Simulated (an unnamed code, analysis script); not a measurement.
## Collinear and non-collinear states of NiH2O2

Aim: rank collinear and non-collinear patterns of moments in one cell of NiH2O2.

Method: PBE, PAW set soft_2, in the unnamed code.

In doubt: warnings of the run leave room for a lower electronic state (steps 2, 3), so energies may not be the lowest and differences between runs may mislead.

## (1) The starting structure

Symmetry: P-3m1, No. 164, trigonal system. The conventional cell has a = 3.127 Å, b = 3.127 Å, c = 4.606 Å, α = 90.00°, β = 90.00°, γ = 120.00°. Nearest to Ni lie 6 O at 2.06 Å. Nearest to H lie 1 O at 1.10 Å. Nearest to O lie 1 H at 1.10 Å and 3 Ni at 2.06 Å. Farther neighbours and most contacts between anions are not listed.

The cell of this run holds 15 atoms, 3 of them with a starting moment; values «a cell» refer to the cell of the run in question.

## (2) The collinear state

The work starts on two spin channels, which tell the size of the moments.

File input.yaml:

```yaml
crystal:
  lattice:
    - [-4.6902, -2.7078882326, 0.0]
    - [-4.6902, 2.7078882326, 0.0]
    - [-3.1268, 0.0, -4.606]
  atoms:
    - { symbol: Ni, position: [0.6666666667, 0.6666666667, 0.0], spin: 2.0 }
    - { symbol: Ni, position: [0.3333333333, 0.3333333333, 0.0], spin: 2.0 }
    - { symbol: Ni, position: [0.0, 0.0, 0.0], spin: 2.0 }
    - { symbol: H, position: [0.4845666667, 0.1512333334, 0.5463] }
    - { symbol: H, position: [0.1512333333, 0.8179, 0.5463] }
    - { symbol: H, position: [0.8179, 0.4845666667, 0.5463] }
    - { symbol: H, position: [0.5154333333, 0.8487666666, 0.4537] }
    - { symbol: H, position: [0.1821, 0.5154333333, 0.4537] }
    - { symbol: H, position: [0.8487666667, 0.1821, 0.4537] }
    - { symbol: O, position: [0.4051, 0.0717666667, 0.7847] }
    - { symbol: O, position: [0.0717666667, 0.7384333334, 0.7847] }
    - { symbol: O, position: [0.7384333333, 0.4051, 0.7847] }
    - { symbol: O, position: [0.5949, 0.9282333333, 0.2153] }
    - { symbol: O, position: [0.2615666667, 0.5949, 0.2153] }
    - { symbol: O, position: [0.9282333333, 0.2615666666, 0.2153] }
magnetization:
  spin_polarized: true
kpoints:
  mp_grid: { grid: [4, 4, 4] }
hamiltonian:
  xc: pbe
scf:
  occupations: { method: methfessel_paxton, width: 0.05 }
  max_iter: 120
  convergence: { dr2_threshold: 1.0e-08 }
```

On the command line:

```console
> dft run input.yaml --threads 8 --pin off --max-ram 16384MiB --backend cpu --events-out ev --progress --plain --runs-dir out
```

Numbers of over 12 decimals in the logs are rounded to 6 here.

Log:

```text
Engine: dft, aarch64-unknown-linux-gnu
Pseudopotentials: kind: paw
Pseudopotential: Ni, paw, valence charge 18, recommended cutoff 420 eV (normal), Ni.paw
Pseudopotential: H, paw, valence charge 1, recommended cutoff 420 eV (normal), H.paw
Pseudopotential: O, paw, valence charge 6, recommended cutoff 420 eV (normal), O.paw
Functional definition: PBE
  parameter kappa = 0.804
  parameter beta = 0.066725
  exchange = pbe_x(kappa = kappa, mu = beta*pi^2/3)
  correlation = pbe_c(beta = beta)
Crystal: 15 atoms, lattice volume = 116.997 Å³
Basis set: ecut = 420 eV, 2283 PW (Γ)
Bands: 66, of which v1, the nominal top of the filled ones, is band 48 counted from 1 (47 counted from 0)
Symmetry: 18 space group operations
Space group: P-3m1 (ITA 164), of the structure as read, at distance tolerance 4.9e-5 Å
Magnetic group: BNS 164.85 (UNI 1315), of the structure as read, at distance tolerance 4.9e-5 Å
k-points: 14 of 64
Non-local potential: Ni, projectors of the file, l = 0: 3, l = 1: 2, l = 2: 3, l = 3: 1
Non-local potential: H, projectors of the file, l = 0: 2, l = 1: 1
Non-local potential: O, projectors of the file, l = 0: 2, l = 1: 2, l = 2: 1
PAW form: soft (Blöchl's): semilocal exchange-correlation on the pseudo side does not see the compensation charge
PAW one-centre angular grid: Ni, 590 points (default); XC on 64 Gauss nodes
PAW one-centre angular grid: H, 110 points (default); XC on 64 Gauss nodes
PAW one-centre angular grid: O, 110 points (default); XC on 64 Gauss nodes
Initial density: superposition of atomic densities (chi_scale 0.1, normalization cell, long waves kept (reshape's long-wave potential 0.14 eV rms))
Starting moments: Σ|m| = 6 μB on 3 of 15 sites
Initial wavefunctions: pseudopotential atomic-orbital guess
Functional: x = pbe(κ = 0.804, μ = 0.219515), c = pbe(β = 0.066725)
SCF iter   1: F=—  HF=-21021.547894 eV  |F-HF|=—  |Δ(HF+E_count)|=         —  Δρ=2.97e-1 (↑5.22e-2 ↓2.97e-1)  dr2=1.03e2  dr2_m=2.03e1  M=0.421 μB ∫|m|=0.540 μB  β_m=0.30  ethr=3.10e-3  ⟨swp⟩=5.3  Hψ=6419  notcnv=0  defer=9
Mixer restart at iter 1: flushing history
preconditioner: auto → Kerker (q_TF=auto, 2.640 Å⁻¹)  [metal: Δε(μ)=0.005 eV  Ē_g=13.874 eV  σ=0.050 eV  W_gap=0.06  n_scr=32 (ndim 8)  ℏωp=29.1 eV  f_vac=0.003  D(μ)=8.01/eV (n_scr^D=76)]
spin=Collinear: Kerker preconditioning applied to the charge; magnetization (m = ρ↑ − ρ↓) channel mixes plain (no charge-response kernel on spin).
SCF iter   2: F=—  HF=-21017.698165 eV  |F-HF|=—  |Δ(HF+E_count)|=    3.85e0  Δρ=5.93e-2 (↑5.86e-2 ↓5.93e-2)  dr2=1.14e1  dr2_m=1.71e0  M=6.000 μB ∫|m|=6.006 μB  β_m=0.30  ethr=3.10e-3  ⟨swp⟩=3.6  Hψ=4279  notcnv=0  defer=308
preconditioner: auto → Resta (q_TF=auto, 2.640 Å⁻¹)  ε∞=5.4  [insulator: Δε(μ)=0.201 eV  Ē_g=13.938 eV  σ=0.050 eV  W_gap=0.99  n_scr=32 (ndim 8)  ℏωp=29.1 eV  f_vac=0.001  D(μ)=0.02/eV (n_scr^D=0)  ε∞_Penn≈5.4]
spin=Collinear: Resta preconditioning applied to the charge; magnetization (m = ρ↑ − ρ↓) channel mixes plain (no charge-response kernel on spin).
SCF iter   3: F=—  HF=-21016.191542 eV  |F-HF|=—  |Δ(HF+E_count)|=    1.51e0  Δρ=4.39e-2 (↑3.96e-2 ↓4.39e-2)  dr2=5.87e0  dr2_m=8.76e-1  M=6.000 μB ∫|m|=6.015 μB  β_m=0.62  ethr=3.10e-3  ⟨swp⟩=2.3  Hψ=2368  notcnv=0  defer=322
SCF iter   4: F=—  HF=-21014.823141 eV  |F-HF|=—  |Δ(HF+E_count)|=    1.37e0  Δρ=2.01e-2 (↑7.86e-3 ↓2.01e-2)  dr2=5.00e-1  dr2_m=5.54e-2  M=6.000 μB ∫|m|=6.092 μB  β_m=0.72  ethr=3.10e-3  ⟨swp⟩=2.8  Hψ=2995  notcnv=0  defer=327
SCF iter   5: F=—  HF=-21014.941923 eV  |F-HF|=—  |Δ(HF+E_count)|=   1.19e-1  Δρ=1.38e-2 (↑3.38e-3 ↓1.38e-2)  dr2=1.31e-1  dr2_m=5.29e-2  M=6.000 μB ∫|m|=6.090 μB  β_m=0.81  ethr=5.21e-4  ⟨swp⟩=2.6  Hψ=2744  notcnv=0  defer=322
SCF iter   6: F=—  HF=-21014.956952 eV  |F-HF|=—  |Δ(HF+E_count)|=         —  Δρ=5.27e-3 (↑3.97e-3 ↓5.27e-3)  dr2=5.59e-3  dr2_m=2.19e-2  M=6.000 μB ∫|m|=6.091 μB  β_m=0.81  ethr=1.36e-4  ⟨swp⟩=2.0  Hψ=2361  notcnv=0  defer=322
Mixer restart at iter 6: flushing history
SCF iter   7: F=—  HF=-21014.961645 eV  |F-HF|=—  |Δ(HF+E_count)|=   4.69e-3  Δρ=2.77e-3 (↑2.77e-3 ↓1.50e-3)  dr2=1.01e-2  dr2_m=9.47e-4  M=6.000 μB ∫|m|=6.096 μB  β_m=0.83  ethr=5.82e-6  ⟨swp⟩=2.2  Hψ=3373  notcnv=0  defer=322
SCF iter   8: F=—  HF=-21014.963874 eV  |F-HF|=—  |Δ(HF+E_count)|=   2.23e-3  Δρ=2.82e-3 (↑1.64e-3 ↓2.82e-3)  dr2=1.27e-2  dr2_m=4.52e-4  M=6.000 μB ∫|m|=6.099 μB  β_m=0.64  ethr=5.82e-6  ⟨swp⟩=2.1  Hψ=3650  notcnv=0  defer=325
SCF iter   9: F=—  HF=-21014.958839 eV  |F-HF|=—  |Δ(HF+E_count)|=   5.03e-3  Δρ=1.85e-4 (↑1.51e-4 ↓1.85e-4)  dr2=1.31e-4  dr2_m=1.76e-6  M=6.000 μB ∫|m|=6.099 μB  β_m=0.82  ethr=5.82e-6  ⟨swp⟩=2.0  Hψ=3321  notcnv=0  defer=324
SCF iter  10: F=—  HF=-21014.958965 eV  |F-HF|=—  |Δ(HF+E_count)|=   1.26e-4  Δρ=9.29e-5 (↑5.21e-5 ↓9.29e-5)  dr2=1.96e-5  dr2_m=6.60e-7  M=6.000 μB ∫|m|=6.100 μB  β_m=0.91  ethr=1.37e-7  ⟨swp⟩=2.0  Hψ=2468  notcnv=0  defer=324
SCF iter  11: F=—  HF=-21014.958978 eV  |F-HF|=—  |Δ(HF+E_count)|=         —  Δρ=4.61e-5 (↑4.61e-5 ↓3.89e-5)  dr2=4.80e-6  dr2_m=2.16e-8  M=6.000 μB ∫|m|=6.100 μB  β_m=0.91  ethr=2.04e-8  ⟨swp⟩=2.0  Hψ=2849  notcnv=0  defer=325
Mixer restart at iter 11: flushing history
iteration 11: the input's own smearing fills from here on; a Gaussian of 0.05 eV has filled iterations ahead of it
SCF iter  12: F=—  HF=-21014.958979 eV  |F-HF|=—  |Δ(HF+E_count)|=   8.53e-7  S|Δr|=    0.00e0  Δρ=3.86e-5 (↑3.86e-5 ↓3.63e-5)  dr2=4.17e-6  dr2_m=3.09e-9  M=6.000 μB ∫|m|=6.100 μB  β_m=0.71  ethr=5.00e-9  ⟨swp⟩=2.5  Hψ=2911  notcnv=0  defer=325
SCF iter  13: F=—  HF=-21014.958977 eV  |F-HF|=—  |Δ(HF+E_count)|=   1.23e-6  S|Δr|=    0.00e0  Δρ=1.03e-5 (↑6.14e-6 ↓1.03e-5)  dr2=3.08e-7  dr2_m=7.71e-9  M=6.000 μB ∫|m|=6.100 μB  β_m=0.71  ethr=4.35e-9  ⟨swp⟩=2.3  Hψ=2601  notcnv=0  defer=325
SCF iter  14: F=—  HF=-21014.958978 eV  |F-HF|=—  |Δ(HF+E_count)|=   1.13e-7  S|Δr|=    0.00e0  Δρ=8.56e-6 (↑5.80e-6 ↓8.56e-6)  dr2=1.95e-7  dr2_m=3.38e-9  M=6.000 μB ∫|m|=6.100 μB  β_m=0.66  ethr=3.21e-10  ⟨swp⟩=2.4  Hψ=2839  notcnv=0  defer=325
SCF iter  15: F=-21014.958978 eV  HF=-21014.958978 eV  |F-HF|=7.20e-10  |Δ(HF+E_count)|=   1.16e-7  S|Δr|=    0.00e0  Δρ=6.42e-7 (↑6.42e-7 ↓5.94e-7)  dr2=1.64e-9  dr2_m=5.93e-11  M=6.000 μB ∫|m|=6.100 μB  ethr=1.04e-11  ⟨swp⟩=2.0  Hψ=5276  notcnv=0
SCF 1 converged in 15 iterations: F = -21014.958978 eV  dr2 = 1.64e-9
  greatest PAW one-centre occupation: 1.002 electrons in one spin orbital (limit 2), on the Ni atom at site 2 (counted from 0), in its partial waves of l = 1
WARN: an SCF from ferrimagnetic starting moments (-2.00, 2.00, 2.00, 0.00, 0.00, 0.00, 0.00, 0.00, 0.00, 0.00, 0.00, 0.00, 0.00, 0.00, 0.00 Bohr magnetons, atom by atom) was not made, by what the run has read of turns of its moments that order reads lower: the deck asks for what bars it, or types moments that do (magnetization.spin_polarized, in the input reference, names some of the keys), or the run goes by scf.lower_state_search: light, the default, which as a rule tries one only behind a close that has lost an order of both signs, or on which an open d or half-filled 4f shell of a PAW file has lost a moment that was set nearer to Hund's than to what is left; [rest of the remark cut]
this state was not tested for a lower state beside it, because cold or Methfessel-Paxton smearing, or corrected tetrahedra, fill the levels in a way that the test cannot read (fill_not_monotonic; see scf.lower_state_search)
SCF converged after 15 iterations
Magnetization: 6.0000 μB (51.0000 up, 45.0000 down)
Absolute magnetization: 6.0962 μB (∫|ρ↑−ρ↓|, with the PAW one-centre terms)
Spin contamination: 0.0073 ħ² per cell (⟨S²⟩ above its minimum at these occupations)
Per-site moments (μB) at R_I (Å): [(1.581310, 0.849627), (1.581310, 0.849627), (1.581310, 0.849627), (0.00218217, 0.452954), (0.00218217, 0.452954), (0.00218217, 0.452954), (0.00218217, 0.452954), (0.00218217, 0.452954), (0.00218217, 0.452954), (0.096135, 0.452954), (0.096135, 0.452954), (0.096135, 0.452954), (0.096135, 0.452954), (0.096135, 0.452954), (0.096135, 0.452954)]
Free energy (F): -21014.958978 eV
Harris-Foulkes:  -21014.958978 eV  (|F-HF|=7.20e-10)
Internal energy: -21014.958978 eV  (E = F + TS)
E sigma→0 (E₀):  -21014.958978 eV
Fermi energy:    8.179563 eV
Step filling:    the computed levels leave a gap of 1.0224 eV = 20.4 smearing widths at the electron count; against every level under it full and every level over it empty, smearing changes F+E_penalty+E_count by +3.05e-46 meV and its σ→0 estimate by -1.57e-44 meV
--- Per-component energies (eV) ---
  E_band       = -1479.004057
  E_kinetic    = 1946.329267
  E_local      = -17402.537648  (includes V_loc(G=0)·N_el)
  E_nonlocal   = 2224.484834
  E_hartree    = 7250.641257
  E_xc         = -737.670706
  E_vxc        = -944.990002  (∫ρ·V_xc dr)
  E_paw        = -5848.164324  (= ΣΔE_a)
  E_vpaw       = -1803.578347  (= ΣTr[D̂ρ^β])
  E_aug_tail   = 0.009688  (compensation charges beyond the density's cutoff)
  E_ewald      = -8448.051346
  E_smearing   = 0.000000  (= −TS)
  E_closure    = 0.000000  (closes the sum)
  Σ components = -21014.958978   (vs F -21014.958978, Δ=0.00e0)
```

Wall time 3.4 s (8 threads of Arm Neoverse V1, shared host); peak memory 0.72 GiB.

The column dr2 measures how far the density is from self-consistency, as an energy; F and HF (Harris–Foulkes) agree once it is small.

Spin moment in the atom's sphere by atom:

| atom | spin moment in the atom's sphere (μB) |
| --- | --- |
| Ni1 | 1.58 |
| Ni2 | 1.58 |
| Ni3 | 1.58 |
| H4 | 0.00 |
| H5 | 0.00 |
| H6 | 0.00 |
| H7 | 0.00 |
| H8 | 0.00 |
| H9 | 0.00 |
| O10 | 0.10 |
| O11 | 0.10 |
| O12 | 0.10 |
| O13 | 0.10 |
| O14 | 0.10 |
| O15 | 0.10 |

Tables count atoms from 1; parts of the log count from 0.

The run ends ferromagnetic, with a net moment of 6 μB a cell. Only this order was typed.

Signs and angles in the names of the patterns follow the order of the magnetic atoms in the input, which need not be their order in space.

## (3) Start: ferro

The parallel pattern comes first.

input.yaml, as its differences from that of step 2:

```diff
@@ -6,5 +6,5 @@
   atoms:
-    - { symbol: Ni, position: [0.6666666667, 0.6666666667, 0.0], spin: 2.0 }
-    - { symbol: Ni, position: [0.3333333333, 0.3333333333, 0.0], spin: 2.0 }
-    - { symbol: Ni, position: [0.0, 0.0, 0.0], spin: 2.0 }
+    - { symbol: Ni, position: [0.6666666667, 0.6666666667, 0.0], spin: 1.58, spin_axis: [0.0, 0.0, 1.0] }
+    - { symbol: Ni, position: [0.3333333333, 0.3333333333, 0.0], spin: 1.58, spin_axis: [0.0, 0.0, 1.0] }
+    - { symbol: Ni, position: [0.0, 0.0, 0.0], spin: 1.58, spin_axis: [0.0, 0.0, 1.0] }
     - { symbol: H, position: [0.4845666667, 0.1512333334, 0.5463] }
@@ -21,4 +21,2 @@
     - { symbol: O, position: [0.9282333333, 0.2615666666, 0.2153] }
-magnetization:
-  spin_polarized: true
 kpoints:
@@ -31 +29,5 @@
   convergence: { dr2_threshold: 1.0e-08 }
+basis:
+  ecutwfc: 420.0
+magnetization:
+  noncollinear: true
```

On the command line:

```console
> dft run input.yaml --threads 1 --pin off --max-ram 2048MiB --backend cpu --events-out ev --progress --plain --runs-dir out
```

Log:

```text
[...]
this run first makes a single point of its starting geometry on two collinear spin channels, or without spin where it has no moments, for its own SCFs to start from. `scf.lower_state_search: off` leaves that single point out
Crystal: 15 atoms, lattice volume = 116.997 Å³
Basis set: ecut = 420 eV, 2283 PW (Γ)
Bands: 66, of which v1, the nominal top of the filled ones, is band 48 counted from 1 (47 counted from 0)
Symmetry: 18 space group operations
[...]
k-points: 14 of 64
[...]
Starting moments: Σ|m| = 4.74 μB on 3 of 15 sites
[...]
SCF iter   1: F=—  HF=-21020.949384 eV  |F-HF|=—  |Δ(HF+E_count)|=         —  Δρ=2.71e-1 (↑6.73e-2 ↓2.71e-1)  dr2=1.04e2  dr2_m=1.31e1  M=0.211 μB ∫|m|=0.415 μB  β_m=0.30  ethr=3.10e-3  ⟨swp⟩=1.0  Hψ=8390  notcnv=0
[...]
SCF iter  15: F=-21014.958978 eV  HF=-21014.958978 eV  |F-HF|=3.92e-9  |Δ(HF+E_count)|=   2.33e-9  S|Δr|=    0.00e0  Δρ=2.20e-6 (↑6.98e-7 ↓2.20e-6)  dr2=6.68e-9  dr2_m=6.77e-10  M=6.000 μB ∫|m|=6.100 μB  ethr=1.04e-11  ⟨swp⟩=1.4  Hψ=4764  notcnv=0
SCF 1 converged in 15 iterations: F = -21014.958978 eV  dr2 = 6.68e-9
[...]
this run first made a single point of its starting geometry. This run's own SCFs start from that state's density, with starting moments (1.58, 1.58, 1.58, 0.00, 0.00, 0.00, 0.00, 0.00, 0.00, 0.10, 0.10, 0.10, 0.10, 0.10, 0.10 Bohr magnetons, atom by atom). Of at least 1 other set(s) of starting moments it isn't known whether they lead lower. Of the state that the single point found these notices stand: stability_check_not_made.
Bands: 126, of which v1, the nominal top of the filled ones, is band 96 counted from 1 (95 counted from 0)
Symmetry: 18 space group operations + 18 with time reversal
Moments: of one size on atoms that these operations exchange, one fixing the others by the rotation that the starting moments gave each, and all in one plane where the starting moments lie in one or along one axis (crystal.symmetry.detect: false holds none)
[...]
Stability of the state it starts from, as read at its close in the collinear treatment: not read, because cold or Methfessel-Paxton smearing, or corrected tetrahedra, fill the levels in a way that the test cannot read (fill_not_monotonic); its run was given moments
Starting moments: Σ|m| = 4.74 μB on 3 of 15 sites; this step starts from the density that it was given
iter 1 solved again at ethr=1.09e-7 eV; its pass at ethr=3.10e-3 eV (dr2=1.05e-4 eV) is discarded
SCF iter   1: F=—  HF=-21014.958976 eV  |F-HF|=—  |Δ(HF+E_count)|=         —  Δρ=2.75e-6  dr2=6.60e-9  dr2_m=4.59e-10  ethr=1.09e-7  |M|=6.00e0 ∫|m|=6.10e0 μB  |m|>n=0.0e0 m-floor=0.0e0 τ_xc=0.0e0  β_m=0.30  ⟨swp⟩=3.6  Hψ=11280  notcnv=0
eigensolver tolerance schedule: the retry pair's looser diagonalisation over-reported the residual by 15864.92 of it (diagonalisation noise at 1.26 of the residual, at the tolerance the schedule requests for it); recorded, not acted on — ethr = c·dr2/N_el stays at c = 1.0e-1
[...]
spin=Noncollinear: Resta preconditioning applied to the charge; magnetization (m_x, m_y, m_z) channels mix plain (no charge-response kernel on spin).
SCF iter   2: F=—  HF=-21014.958978 eV  |F-HF|=—  |Δ(HF+E_count)|=   1.80e-6  S|Δr|=    0.00e0  Δρ=7.83e-7  dr2=8.32e-10  dr2_m=1.59e-10  ethr=6.87e-12  |M|=6.00e0 ∫|m|=6.10e0 μB  |m|>n=0.0e0 m-floor=0.0e0 τ_xc=0.0e0  β_m=0.36  ⟨swp⟩=4.0  Hψ=5630  notcnv=0
SCF iter   3: F=-21014.958978 eV  HF=-21014.958978 eV  |F-HF|=5.28e-10  |Δ(HF+E_count)|=  3.86e-10  S|Δr|=    0.00e0  Δρ=5.27e-7  dr2=3.93e-10  dr2_m=4.96e-11  ethr=1.00e-12  |M|=6.00e0 ∫|m|=6.10e0 μB  |m|>n=0.0e0 m-floor=0.0e0 τ_xc=0.0e0  ⟨swp⟩=1.0  Hψ=3588  notcnv=0
SCF 2 converged in 3 iterations: F = -21014.958978 eV  dr2 = 3.93e-10
[...]
SCF iter   9: F=-21015.029456 eV  HF=-21015.029456 eV  |F-HF|=1.35e-9  |Δ(HF+E_count)|=   8.33e-9  S|Δr|=    0.00e0  Δρ=9.12e-7  dr2=1.29e-9  dr2_m=2.61e-11  ethr=1.04e-11  |M|=5.48e-16 ∫|m|=5.44e0 μB  |m|>n=0.0e0 m-floor=0.0e0 τ_xc=1.5e-2 mc-row=0.0e0  ⟨swp⟩=3.2  Hψ=3420  notcnv=0
SCF 3 converged in 9 iterations: F = -21015.029456 eV  dr2 = 1.29e-9
[...]
WARN: the levels of the run's close point to a turn of its moments, and an SCF from the close's moments turned to (1.58 along [-0.866025404, 0, -0.5], 1.58 along [0.866025404, 0, -0.5], 1.58 along [0, 0, 1], 0.00, 0.00, 0.00, 0.00, 0.00, 0.00, 0.00, 0.00, 0.00, 0.00, 0.00, 0.00 Bohr magnetons, atom by atom) closed 70.48 meV lower in free energy than the state that the run had reached: every number and product of the  [...]
the levels of a close of the run point to its moments turned to (1.58 along [0, 0, -1], 1.58 along [0, 0, 1], 1.58 along [0, 0, 1], 0.00, 0.00, 0.00, 0.00, 0.00, 0.00, 0.00, 0.00, 0.00, 0.00, 0.00, 0.00 Bohr magnetons, atom by atom), but no SCF was made from there, so that it is not known whether that order lies lower: the list of such SCFs, or its reversals of layers alone, ended behind one ahead of it, such SCFs had taken the iterations that a run gives them, or a check or a look led the run to another state. To set out from that order, type those moments and their axes (crystal.atoms[].spin and spin_axis)
SCF converged after 9 iterations
Stability not checked: this state was not tested for a lower state beside it, because cold or Methfessel-Paxton smearing, or corrected tetrahedra, fill the levels in a way that the test cannot read (fill_not_monotonic; see scf.lower_state_search)
Magnetization: |M| = 0.0000 μB,  M = (-0.0000, -0.0000, -0.0000) μB
Absolute magnetization: 5.4577 μB (∫|m|, with the PAW one-centre terms)
  site 0: m = (-1.3342, +0.0000, -0.7703) μB, |m| = 1.5406 μB  (R = 0.85 Å)
  site 1: m = (+1.3342, +0.0000, -0.7703) μB, |m| = 1.5406 μB  (R = 0.85 Å)
  site 2: m = (-0.0000, +0.0000, +1.5406) μB, |m| = 1.5406 μB  (R = 0.85 Å)
  site 3: m = (-0.0000, +0.0000, +0.0000) μB, |m| = 0.0000 μB  (R = 0.45 Å)
  site 4: m = (+0.0000, +0.0000, -0.0000) μB, |m| = 0.0000 μB  (R = 0.45 Å)
  site 5: m = (+0.0000, +0.0000, -0.0000) μB, |m| = 0.0000 μB  (R = 0.45 Å)
  site 6: m = (+0.0000, +0.0000, +0.0000) μB, |m| = 0.0000 μB  (R = 0.45 Å)
  site 7: m = (-0.0000, +0.0000, -0.0000) μB, |m| = 0.0000 μB  (R = 0.45 Å)
  site 8: m = (+0.0000, +0.0000, -0.0000) μB, |m| = 0.0000 μB  (R = 0.45 Å)
  site 9: m = (+0.0000, -0.0000, +0.0000) μB, |m| = 0.0000 μB  (R = 0.45 Å)
  site 10: m = (+0.0000, -0.0000, -0.0000) μB, |m| = 0.0000 μB  (R = 0.45 Å)
  site 11: m = (-0.0000, -0.0000, -0.0000) μB, |m| = 0.0000 μB  (R = 0.45 Å)
  site 12: m = (-0.0000, -0.0000, +0.0000) μB, |m| = 0.0000 μB  (R = 0.45 Å)
  site 13: m = (+0.0000, -0.0000, +0.0000) μB, |m| = 0.0000 μB  (R = 0.45 Å)
  site 14: m = (+0.0000, -0.0000, -0.0000) μB, |m| = 0.0000 μB  (R = 0.45 Å)
Free energy (F): -21015.029456 eV
[...]
Internal energy: -21015.029456 eV  (E = F + TS)
E sigma→0 (E₀):  -21015.029456 eV
Fermi energy:    8.209069 eV
[...]
--- Band table (eV; the first three rows and the last of 14) ---
  k-point 0: bands = [... 44 lower, 0.1274, 0.1274, 2.1902, 2.2686, 2.2686, 2.3457, 2.5289, 2.5289, ... 74 higher]
  k-point 1: bands = [... 44 lower, 0.5067, 0.5067, 1.8556, 1.8557, 1.9478, 1.9630, 2.3709, 2.3709, ... 74 higher]
  k-point 2: bands = [... 44 lower, 0.3875, 0.3875, 0.4221, 0.4221, 1.9551, 2.0323, 2.0323, 2.1087, ... 74 higher]
  k-point 13: bands = [... 44 lower, 0.7807, 0.7879, 0.9038, 0.9056, 2.0946, 2.0980, 2.2046, 2.2050, ... 74 higher]
```

The job ended after 2.1 min (1 thread; peak memory 0.77 GiB).

It ends coplanar compensated; the largest site carries 1.54 μB. The program's own search turned the parallel start over.

Spin moment in the atom's sphere by atom:

| atom | x (μB) | y (μB) | z (μB) | size |
| --- | --- | --- | --- | --- |
| Ni1 | -1.33 | 0.00 | -0.77 | 1.54 |
| Ni2 | 1.33 | 0.00 | -0.77 | 1.54 |
| Ni3 | 0.00 | 0.00 | 1.54 | 1.54 |
| H4 | 0.00 | 0.00 | 0.00 | 0.00 |
| H5 | 0.00 | 0.00 | 0.00 | 0.00 |
| H6 | 0.00 | 0.00 | 0.00 | 0.00 |
| H7 | 0.00 | 0.00 | 0.00 | 0.00 |
| H8 | 0.00 | 0.00 | 0.00 | 0.00 |
| H9 | 0.00 | 0.00 | 0.00 | 0.00 |
| O10 | 0.00 | 0.00 | 0.00 | 0.00 |
| O11 | 0.00 | 0.00 | 0.00 | 0.00 |
| O12 | 0.00 | 0.00 | 0.00 | 0.00 |
| O13 | 0.00 | 0.00 | 0.00 | 0.00 |
| O14 | 0.00 | 0.00 | 0.00 | 0.00 |
| O15 | 0.00 | 0.00 | 0.00 | 0.00 |

(Part 1 of 2 ends here.)

[Logs and program files are shortened in this print: banners, set-up blocks, solver, clock and traceback lines can be left out without a mark of their own.]

[Logs are printed without paths, hosts, clocks, repeated set-up lines and the standing remarks that a program may print on its own settings, such as how far it seeks lower states.]

[Hosts, paths, dates, database ids (printed as entryN), source tags and the programs' standing remarks are cut or masked in the printed files.]
